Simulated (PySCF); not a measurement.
Gas-phase reaction: Ge₃H₈ = Ge₂H₆ + GeH₂

Computed with PySCF and rigid-rotor harmonic-oscillator thermochemistry at 1 bar. † marks an energy on the PBE0/def2-TZVP geometry and frequencies; other levels use their own. MP2 freezes the core. 6-31G* has spherical d functions here. All species are closed-shell singlets. B3LYP is the form with VWN-RPA correlation. Ge: all electrons, no relativistic terms. GeH₂: computed as isolated molecules; such fragments, hydroxides, amides, oligomers or adducts are transient or little studied in the gas. MP2 isn't extrapolated to the basis-set limit.

```
level               ΔH°(298 K), kJ
------------------  --------------
B3LYP/def2-TZVP†               167
BLYP/def2-TZVP†         (withheld)
HF/6-31G*                      162
M06-2X/def2-TZVP†              185
MP2/def2-SVP†                  203
MP2/def2-TZVPP†                216
PBE/def2-TZVP†          (withheld)
PBE0/def2-TZVP                 199
LDA/def2-TZVP†                 230
ωB97M-V/def2-TZVP†      (withheld)
ωB97X-V/def2-TZVP†      (withheld)
```

Problem. Some entries are withheld; supply them.

Solution. 
- BLYP/def2-TZVP†, ΔH°(298 K), kJ: 154
- PBE/def2-TZVP†, ΔH°(298 K), kJ: 190
- ωB97M-V/def2-TZVP†, ΔH°(298 K), kJ: 185
- ωB97X-V/def2-TZVP†, ΔH°(298 K), kJ: 198
